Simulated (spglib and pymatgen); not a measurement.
Space group P6₃/mcm (No. 193); a = 8.8984 Å, b = 8.8984 Å, c = 6.0297 Å, α = 90.00°, β = 90.00°, γ = 120.00°

| atom | site | symmetry | x | y | z |
|---|---|---|---|---|---|
| Zr | 4d | 3.2 | 0.3333 | 0.6667 | 0.0000 |
| Zr | 6g | m2m | 0.2780 | 0.2780 | 0.2500 |
| In | 2b | -3.m | 0.0000 | 0.0000 | 0.0000 |
| Pb | 6g | m2m | 0.6168 | 0.6168 | 0.2500 |

### Question
Which reflections appear in the electron diffraction pattern down [1 -1 0]?

### Answer
one of each Friedel pair, out to 0.67 1/Å (kinematic intensities, thin crystal, no double diffraction; above 0.5 % of the strongest):

```
hkl     g (1/Å)  d (Å)  I (%)
------  -------  -----  -----
111       0.279  3.580    2.4
1 1 -1    0.279  3.580    2.4
002       0.332  3.015     55
112       0.401  2.496     95
1 1 -2    0.401  2.496     95
220       0.450  2.225    1.3
221       0.479  2.087    3.0
2 2 -1    0.479  2.087    3.0
113       0.546  1.832    2.1
1 1 -3    0.546  1.832    2.1
222       0.559  1.790     36
2 2 -2    0.559  1.790     36
004       0.663  1.507    100
223       0.671  1.491    1.9
2 2 -3    0.671  1.491    1.9
330       0.674  1.483     21
```

Coordinates from mp-1190391 of the Materials Project (computed, not measured). By spglib and pymatgen, symprec 0.01 Å.
